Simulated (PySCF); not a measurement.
Gas-phase reaction: CH3NH2 + HNC → C2H4 + N2H2

Computed with PySCF and rigid-rotor harmonic-oscillator thermochemistry at 1 bar. † marks an energy on the PBE0/def2-TZVP geometry and frequencies; other levels use their own. MP2 freezes the core. 6-31G* has spherical d functions here. All species are closed-shell singlets. MP2 isn't extrapolated to the basis-set limit; its ΔH°(298 K) is 92.9 kJ in def2-SVP and 95.6 kJ in def2-TZVPP. The harmonic model lacks anharmonicity and excited electronic states, which grow with temperature; levels with a mode under 35 cm⁻¹ are left out. Internal rotation in CH3NH2 is treated as a harmonic vibration of one conformer, which makes the entropy rough.

```csv
level,"ΔE electronic, kJ","ΔH°(298 K), kJ","ΔS°(298 K), J/K","ΔG°(2500 K), kJ"
BLYP/def2-TZVP†,67,65,-8,111
HF/6-31G*,101,101,-7,146
HF/def2-TZVP†,109,107,-8,153
M06-2X/def2-TZVP†,96,94,-8,140
MP2/def2-TZVPP†,97,96,-8,141
PBE/def2-SVP,63,60,-7,98
PBE/def2-TZVP†,64,63,-8,109
PBE0/def2-SVP†,77,75,-8,121
PBE0/def2-TZVP,77,75,-8,121
LDA/def2-TZVP†,73,71,-8,117
ωB97X-V/def2-TZVP†,84,82,-8,128
```
ΔH° is lowest at PBE/def2-SVP and highest at HF/def2-TZVP†. No reference value is set beside these.
